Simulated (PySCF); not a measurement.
Gas-phase reaction: 2 B(CH₃)₃ + 6 CH₂ = 2 B + 3 C₄H₁₀ (n-butane)

Energies from PySCF, thermal terms from the rigid-rotor harmonic-oscillator model, ideal gas at 1 bar. S°(298 K) at PBE0/def2-TZVP differs from the NASA 1993 table for C₄H₁₀ (n-butane) (-9 J/mol/K); whether the harmonic model or the table's entry is off was not settled. † marks an energy on the PBE0/def2-TZVP geometry and frequencies; other levels use their own. MP2 and CCSD(T) freeze the core. 6-31G* has spherical d functions here. Open shells (unrestricted): CH₂ (multiplicity 3), B (multiplicity 2, electronic degeneracy 6); the rest are closed-shell singlets. Spin-orbit splitting is ignored; it lowers the true energy and changes the entropy of B. Methyl groups turn as free rotors in B(CH₃)₃. MP2 isn't extrapolated to the basis-set limit; its ΔH°(298 K) is -1299.1 kJ in def2-SVP and -1340.6 kJ in def2-TZVPP. CCSD(T) isn't extrapolated to the basis-set limit. The harmonic model lacks anharmonicity and excited electronic states, which grow with temperature; levels with a mode under 35 cm⁻¹ are left out. Internal rotation in C₄H₁₀ (n-butane) is treated as a harmonic vibration of one conformer, which makes the entropy rough.

```json
[
 {"level": "BLYP/def2-TZVP†", "ΔE electronic, kJ": "-1392", "ΔH°(298 K), kJ": "-1246", "ΔS°(298 K), J/K": "-599", "ΔG°(1800 K), kJ": "-152"},
 {"level": "CCSD(T)/def2-SVP†", "ΔE electronic, kJ": "-1461", "ΔH°(298 K), kJ": "-1314", "ΔS°(298 K), J/K": "-599", "ΔG°(1800 K), kJ": "-221"},
 {"level": "HF/6-31G*", "ΔE electronic, kJ": "-857", "ΔH°(298 K), kJ": "-697", "ΔS°(298 K), J/K": "-606", "ΔG°(1800 K), kJ": "419"},
 {"level": "HF/def2-TZVP†", "ΔE electronic, kJ": "-817", "ΔH°(298 K), kJ": "-670", "ΔS°(298 K), J/K": "-599", "ΔG°(1800 K), kJ": "423"},
 {"level": "M06-2X/def2-TZVP†", "ΔE electronic, kJ": "-1419", "ΔH°(298 K), kJ": "-1272", "ΔS°(298 K), J/K": "-599", "ΔG°(1800 K), kJ": "-179"},
 {"level": "MP2/def2-SVP†", "ΔE electronic, kJ": "-1445", "ΔH°(298 K), kJ": "-1299", "ΔS°(298 K), J/K": "-599", "ΔG°(1800 K), kJ": "-205"},
 {"level": "MP2/def2-TZVPP†", "ΔE electronic, kJ": "-1487", "ΔH°(298 K), kJ": "-1341", "ΔS°(298 K), J/K": "-599", "ΔG°(1800 K), kJ": "-247"},
 {"level": "PBE/def2-SVP", "ΔE electronic, kJ": "-1484", "ΔH°(298 K), kJ": "-1343", "ΔS°(298 K), J/K": "-602", "ΔG°(1800 K), kJ": "-248"},
 {"level": "PBE0/def2-TZVP", "ΔE electronic, kJ": "-1410", "ΔH°(298 K), kJ": "-1264", "ΔS°(298 K), J/K": "-599", "ΔG°(1800 K), kJ": "-170"},
 {"level": "LDA/def2-TZVP†", "ΔE electronic, kJ": "-1735", "ΔH°(298 K), kJ": "-1588", "ΔS°(298 K), J/K": "-599", "ΔG°(1800 K), kJ": "-495"},
 {"level": "ωB97M-V/def2-TZVP†", "ΔE electronic, kJ": "-1481", "ΔH°(298 K), kJ": "-1335", "ΔS°(298 K), J/K": "-599", "ΔG°(1800 K), kJ": "-241"}
]
```
ΔH° is lowest at LDA/def2-TZVP† and highest at HF/def2-TZVP†. No reference value is set beside these.
